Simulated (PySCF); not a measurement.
Gas-phase reaction: GaCl₂NH₂ + 2 N₂H₂ ⇌ GaH₃.NH₃ + Cl₂ + 2 N₂

Method: PySCF energies plus ideal-gas RRHO corrections (1 bar). † marks an energy on the PBE0/def2-TZVP geometry and frequencies; other levels use their own. CCSD(T) freezes the core. 6-31G* has spherical d functions here. All species are closed-shell singlets. Ga: all electrons, no relativistic terms. Adducts (GaH₃.NH₃) have no counterpoise correction, and HF, PBE, BLYP, B3LYP and PBE0 lack dispersion. GaCl₂NH₂, GaH₃.NH₃: computed as isolated molecules; such fragments, hydroxides, amides, oligomers or adducts are transient or little studied in the gas. CCSD(T) isn't extrapolated to the basis-set limit; its ΔH°(298 K) is -66.9 kJ in def2-SVP and -59.5 kJ in def2-TZVPP. The harmonic model lacks anharmonicity and excited electronic states, which grow with temperature; levels with a mode under 35 cm⁻¹ are left out. Soft modes under 120 cm⁻¹ make the harmonic entropy rough for GaCl₂NH₂, GaH₃.NH₃.

```csv
level,"ΔE electronic, kJ","ΔH°(298 K), kJ","ΔS°(298 K), J/K","ΔG°(1800 K), kJ"
CCSD(T)/def2-SVP†,-34,-67,105,-274
CCSD(T)/def2-TZVPP†,-27,-60,105,-267
HF/6-31G*,-65,-106,119,-340
HF/def2-TZVP†,-66,-99,105,-306
M06-2X/def2-TZVP†,9,-24,105,-231
PBE0/def2-QZVP†,25,-8,105,-215
LDA/def2-TZVP†,71,38,105,-169
```
ΔH° is lowest at HF/6-31G* and highest at LDA/def2-TZVP†. No reference value is set beside these.
